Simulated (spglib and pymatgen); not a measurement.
```cif
data_La2Ni4P4
_chemical_formula_sum 'La2 Ni4 P4'
_space_group_name_H-M_alt 'I4/mmm'
_space_group_IT_number 139
_space_group_name_Hall '-I 4 2'
_cell_length_a 3.99708
_cell_length_b 3.99708
_cell_length_c 9.63513
_cell_angle_alpha 90.000
_cell_angle_beta 90.000
_cell_angle_gamma 90.000
loop_
_atom_site_label
_atom_site_type_symbol
_atom_site_symmetry_multiplicity
_atom_site_Wyckoff_symbol
_atom_site_fract_x
_atom_site_fract_y
_atom_site_fract_z
_atom_site_occupancy
La1 La 2 a 0.00000 0.00000 0.00000 1
Ni1 Ni 4 d 0.00000 0.50000 0.25000 1
P1 P 4 e 0.00000 0.00000 0.36566 1
```

Problem. List the strongest reflections for Ag Kα radiation (λ = 0.560885 Å).

Solution. Simulated powder pattern, Ag Kα, λ = 0.560885 Å (kinematic, ideal powder, no thermal factors, no anomalous dispersion; the 30 strongest lines at most, above 1 %, up to 2θ = 30°):

```tsv
2θ (°)	I/Imax (%)	hkl
8.71	35	(101)
11.39	4.6	(110)
12.86	55	(103)
13.21	100	(112)
13.37	15	(004)
16.13	46	(200)
17.60	1.9	(114)
18.36	11	(211)
18.60	15	(105)
20.69	29	(213)
21.01	17	(204)
22.89	16	(220)
23.17	24	(116)
24.54	2.3	(301)
24.71	13	(215)
24.89	1.6	(107)
25.64	1.2	(310)
26.34	6.9	(303)
26.52	25	(312)
26.60	7.9	(224)
26.93	4.6	(008)
29.50	2.6	(321)
29.65	3.8	(305)
29.80	1.8	(217)
```

Structure: Materials Project mp-8250, relaxed with DFT. By spglib and pymatgen, symprec 0.01 Å.
